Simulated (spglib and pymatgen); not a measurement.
Simulated powder pattern, Cu Kα, λ = 1.54184 Å (kinematic, ideal powder, no thermal factors, no anomalous dispersion; the 14 strongest lines at most, above 1 %, up to 2θ = 90°):

| 2θ (°) | I/Imax (%) |
|---|---|
| 10.45 | 10 |
| 11.38 | 27 |
| 25.20 | 12 |
| 27.11 | 9.7 |
| 28.98 | 100 |
| 33.33 | 7.8 |
| 36.23 | 6.0 |
| 41.02 | 34 |
| 41.87 | 34 |
| 51.73 | 16 |
| 60.06 | 11 |
| 67.43 | 10 |
| 68.65 | 12 |
| 75.89 | 7.9 |

Problem. To which candidate does the pattern belong?
A. Tb7RhI12, R-3, hexagonal axes (No. 148), a = b = 15.6463 Å, c = 10.9241 Å, α = β = 90.00°, γ = 120.00°
B. Tb7CoI12, R-3, hexagonal axes (No. 148), a = b = 15.5577 Å, c = 10.8898 Å, α = β = 90.00°, γ = 120.00°
C. Tb6OsI10, P-1 (No. 2), a = 7.7372 Å, b = 9.6738 Å, c = 9.7070 Å, α = 107.35°, β = 96.92°, γ = 105.03°

Solution. B, Tb7CoI12, R-3, hexagonal axes (No. 148), a = b = 15.5577 Å, c = 10.8898 Å, α = β = 90.00°, γ = 120.00°

Other candidates: Tb7RhI12, DFT-relaxed, Materials Project mp-1190279; Tb6OsI10, DFT-relaxed, Materials Project mp-1205323.

Coordinates from mp-1105706 of the Materials Project (computed, not measured). Analysis: spglib and pymatgen, 0.01 Å.
